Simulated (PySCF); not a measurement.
Gas-phase reaction: 6 SiH₂ + N = trisilylamine + 3 SiH

Energies from PySCF, thermal terms from the rigid-rotor harmonic-oscillator model, ideal gas at 1 bar. † marks an energy on the PBE0/def2-TZVP geometry and frequencies; other levels use their own. MP2 freezes the core. 6-31G* has spherical d functions here. Open shells (unrestricted): N (multiplicity 4), SiH (multiplicity 2); the rest are closed-shell singlets. Spin-orbit splitting is ignored; it lowers the true energy and changes the entropy of SiH. MP2 isn't extrapolated to the basis-set limit.

MP2/def2-SVP† gives ΔH°(298 K) = -1049 kJ.

What do LDA/def2-TZVP†, r2SCAN/def2-TZVP†, HF/6-31G* give?

LDA/def2-TZVP†: -1208 kJ; r2SCAN/def2-TZVP†: -1120 kJ; HF/6-31G*: -823 kJ. For scale, ΔH°(298 K) is -1049 kJ at this level, -1028 kJ at ωB97M-V/def2-TZVP†, and runs from -1208 to -823 kJ over the 17 levels computed.
